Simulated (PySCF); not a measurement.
Gas-phase reaction: SiHF + H2O2 ⇌ SiH3F + 2 O

Method: PySCF energies (xtb for GFN2) plus ideal-gas RRHO corrections (1 bar). S°(298 K) at PBE0/def2-TZVP differs from the NASA 1993 table for H2O2 (-8 J/mol/K); whether the harmonic model or the table's entry is off was not settled. † marks an energy on the PBE0/def2-TZVP geometry and frequencies; other levels use their own. CCSD(T) freezes the core. 6-31G* has spherical d functions here. Open shells (unrestricted): O (multiplicity 3, electronic degeneracy 9); the rest are closed-shell singlets. GFN2 has no spin-polarisation term. Spin-orbit splitting is ignored; it lowers the true energy and changes the entropy of O. B3LYP is the form with VWN-RPA correlation. No R ln 2 is added for the mirror-image form of H2O2. SiHF: computed as isolated molecules; such fragments, hydroxides, amides, oligomers or adducts are transient or little studied in the gas. CCSD(T) isn't extrapolated to the basis-set limit; its ΔH°(298 K) is 340.5 kJ in def2-SVP and 389.9 kJ in def2-TZVPP. The harmonic model lacks anharmonicity and excited electronic states, which grow with temperature; levels with a mode under 35 cm⁻¹ are left out. Internal rotation in H2O2 is treated as a harmonic vibration of one conformer, which makes the entropy rough. Warning, point group unlike the PBE0 one: H2O2 (GFN2-xTB).

```
level               ΔE electronic, kJ  ΔH°(298 K), kJ  ΔS°(298 K), J/K  ΔG°(800 K), kJ
------------------  -----------------  --------------  ---------------  --------------
B3LYP/6-31G*                      409             392               95             313
BLYP/def2-TZVP†                   489             470               96             390
CCSD(T)/def2-SVP†                 359             341               96             260
GFN2-xTB                         1135            1118               96            1037
HF/6-31G*                         -54             -75               96            -155
LDA/def2-TZVP†                    680             661               96             581
ωB97M-V/def2-TZVP†                450             431               96             351
ωB97X-V/def2-TZVP†                430             411               96             331
```
ΔH° is lowest at HF/6-31G* and highest at GFN2-xTB. No reference value is set beside these.
